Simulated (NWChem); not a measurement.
```json
[
 {"": "A", "SMILES": "O=CO[Si@@H](O)F", "formula": "CH3FO3Si", "geometry optimised at": "PBE0/def2-SVP"},
 {"": "B", "SMILES": "c1cc(F)sc1", "formula": "C4H3FS", "geometry optimised at": "B3LYP/6-31G* (spherical d)"},
 {"": "C", "SMILES": "[GeH3][SeH]", "formula": "GeH4Se", "geometry optimised at": "PBE0/def2-SVP"},
 {"": "D", "SMILES": "Cl[Si@H]1CO[SiH2]1", "formula": "CH5ClOSi2", "geometry optimised at": "PBE-D3(BJ)/def2-SVP"}
]
```

Rank by dipole moment, lowest first, as NWChem gives it at N12/6-31G*. Flexible species stand in one conformer each, which need not be the lowest.

D (0.86 D), C (1.22 D), B (1.51 D), A (1.84 D)
